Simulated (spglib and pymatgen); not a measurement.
The cell below is in an arbitrary setting: basis, origin, orientation and order of atoms are not standard.

```cif
data_Au2Fe26Pr12
_chemical_formula_sum 'Au2 Fe26 Pr12'
_space_group_name_H-M_alt 'P 1'
_space_group_IT_number 1
_cell_length_a 17.27010
_cell_length_b 12.97892
_cell_length_c 12.97892
_cell_angle_alpha 143.839
_cell_angle_beta 41.277
_cell_angle_gamma 153.676
loop_
_space_group_symop_operation_xyz
  'x, y, z'
loop_
_atom_site_label
_atom_site_type_symbol
_atom_site_fract_x
_atom_site_fract_y
_atom_site_fract_z
_atom_site_occupancy
Au1 Au 0.86825 0.08458 0.39580 1
Au2 Au 0.36825 0.08458 0.89580 1
Fe1 Fe 0.61825 0.08458 0.14580 1
Fe2 Fe 0.35564 0.55936 0.76591 1
Fe3 Fe 0.85564 0.20186 0.90841 1
Fe4 Fe 0.82788 0.86059 0.71218 1
Fe5 Fe 0.68463 0.44133 0.43617 1
Fe6 Fe 0.09865 0.27236 0.66540 1
Fe7 Fe 0.41087 0.66982 0.12620 1
Fe8 Fe 0.63785 0.12378 0.35318 1
Fe9 Fe 0.13785 0.89680 0.62620 1
Fe10 Fe 0.18463 0.86059 0.35543 1
Fe11 Fe 0.55187 0.72783 0.85543 1
Fe12 Fe 0.91087 0.89680 0.85318 1
Fe13 Fe 0.49814 0.20186 0.26591 1
Fe14 Fe 0.73836 0.96730 0.02569 1
Fe15 Fe 0.99814 0.84436 0.40841 1
Fe16 Fe 0.32563 0.27236 0.43842 1
Fe17 Fe 0.32788 0.72783 0.07942 1
Fe18 Fe 0.40862 0.30857 0.57942 1
Fe19 Fe 0.82563 0.49934 0.16540 1
Fe20 Fe 0.59865 0.04538 0.93842 1
Fe21 Fe 0.38086 0.96730 0.38319 1
Fe22 Fe 0.11825 0.08458 0.64580 1
Fe23 Fe 0.90862 0.44133 0.21218 1
Fe24 Fe 0.05187 0.30857 0.93617 1
Fe25 Fe 0.23836 0.32480 0.88319 1
Fe26 Fe 0.88086 0.60980 0.52569 1
Pr1 Pr 0.26808 0.71228 0.49597 1
Pr2 Pr 0.14038 0.12884 0.29563 1
Pr3 Pr 0.22483 0.79774 0.03922 1
Pr4 Pr 0.59612 0.71228 0.16793 1
Pr5 Pr 0.64038 0.45688 0.12367 1
Pr6 Pr 0.46842 0.78492 0.62367 1
Pr7 Pr 0.76808 0.38424 0.66793 1
Pr8 Pr 0.01167 0.37142 0.25238 1
Pr9 Pr 0.96842 0.45688 0.79563 1
Pr10 Pr 0.09612 0.04032 0.99597 1
Pr11 Pr 0.72483 0.79774 0.53922 1
Pr12 Pr 0.51167 0.37142 0.75238 1
```

**Question.** Determine the space group and list the independent atoms.

**Answer.** Tetragonal, point group 4/mmm, Pearson symbol tI80; the primitive cell holds 40 atoms. Sites, in one of the equivalent choices of origin:

Space group I4/mcm (No. 140); a = b = 8.0562 Å, c = 23.3239 Å, α = β = γ = 90.00°

```csv
atom,site,symmetry,x,y,z
Pr,8f,4..,0.0000,0.0000,0.1066
Pr,16l,..m,0.3360,0.1640,0.1862
Fe,16k,m..,0.0664,0.2096,0.0000
Fe,16l,..m,0.1135,0.3865,0.0939
Fe,16l,..m,0.3213,0.1787,0.0586
Fe,4d,m.mm,0.0000,0.5000,0.0000
Au,4a,422,0.0000,0.0000,0.2500
```

Coordinates from mp-4585 of the Materials Project (computed, not measured). By spglib and pymatgen, symprec 0.01 Å.
